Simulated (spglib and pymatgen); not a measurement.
TmMnGe in Pnma

Space group Pnma (No. 62); a = 6.959 Å, b = 4.051 Å, c = 7.881 Å, α = β = γ = 90.00°

```tsv
atom	site	symmetry	x	y	z
Tm	4c	.m.	0.0261	0.2500	0.6808
Mn	4c	.m.	0.1326	0.2500	0.0543
Ge	4c	.m.	0.2730	0.2500	0.3787
```

Problem. What layers does a cut along (100) meet, and what is the surface unit cell?

Solution. Surface mesh 4.051 Å × 7.881 Å, angle 90.0°, area 31.93 Å². The stacking repeats (up to a lateral shift) every 6.959 Å. Layers (atoms within 0.1 Å grouped), per mesh:

```json
[
 {"layer": "1", "height (Å)": "0.00", "atoms": "Mn", "gap to next (Å)": "0.66"},
 {"layer": "2", "height (Å)": "0.66", "atoms": "Ge", "gap to next (Å)": "0.32"},
 {"layer": "3", "height (Å)": "0.98", "atoms": "Ge", "gap to next (Å)": "0.66"},
 {"layer": "4", "height (Å)": "1.63", "atoms": "Mn", "gap to next (Å)": "0.74"},
 {"layer": "5", "height (Å)": "2.38", "atoms": "Tm", "gap to next (Å)": "0.36"},
 {"layer": "6", "height (Å)": "2.74", "atoms": "Tm", "gap to next (Å)": "0.74"},
 {"layer": "7", "height (Å)": "3.48", "atoms": "Mn", "gap to next (Å)": "0.66"},
 {"layer": "8", "height (Å)": "4.14", "atoms": "Ge", "gap to next (Å)": "0.32"},
 {"layer": "9", "height (Å)": "4.46", "atoms": "Ge", "gap to next (Å)": "0.66"},
 {"layer": "10", "height (Å)": "5.11", "atoms": "Mn", "gap to next (Å)": "0.74"},
 {"layer": "11", "height (Å)": "5.85", "atoms": "Tm", "gap to next (Å)": "0.36"},
 {"layer": "12", "height (Å)": "6.22", "atoms": "Tm", "gap to next (Å)": "0.74"}
]
```

The structure is the DFT-relaxed one (GGA, GGA+U or r2SCAN) of Materials Project entry mp-20114. Worked out with spglib and pymatgen to 0.01 Å.
